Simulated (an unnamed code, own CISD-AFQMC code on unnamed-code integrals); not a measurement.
HB, SMILES `[BH]` (lower singlet) (charge 0, multiplicity 1). This singlet lies 1.33 eV below the relaxed triplet at the level composite: frozen-core CCSD(T) with HF/cc-pV5Z and the correlation energy extrapolated as X^-3 from cc-pVQZ and cc-pV5Z, plus full CI minus CCSD(T) in cc-pVDZ // B3LYP-D3(BJ)/def2-TZVP (unnamed code).

Cartesian coordinates (Å):
```xyz
2

B      0.6165     0.0000     0.0000
H     -0.6165     0.0000     0.0000
```
Charge 0, spin multiplicity 1.

Frozen-core correlation energies in cc-pVDZ at a geometry from B3LYP-D3(BJ)/def2-TZVP, on an HF energy of -25.12533 Ha (<S^2> = 0.00, restricted and unstable towards unrestricted orbitals). Wave-function levels are from the unnamed code, the walk from an own CISD-AFQMC code on the unnamed code integrals (time step 0.005/Ha, trial state from CCSD amplitudes, largest double 0.12).

| level | correlation energy (mHa) |
|---|---|
| MP2 | -60.5 |
| CCSD | -88.0 |
| CCSD(T) | -89.3 |
| full CI | -89.8 |

Question: What correlation energy does phaseless AFQMC give, and where does it lie among these levels?

Answer: -89.6 ± 0.1 mHa (one standard error). AFQMC minus each level: MP2 -29.1 mHa, CCSD -1.7 mHa, CCSD(T) -0.3 mHa, full CI +0.2 mHa.
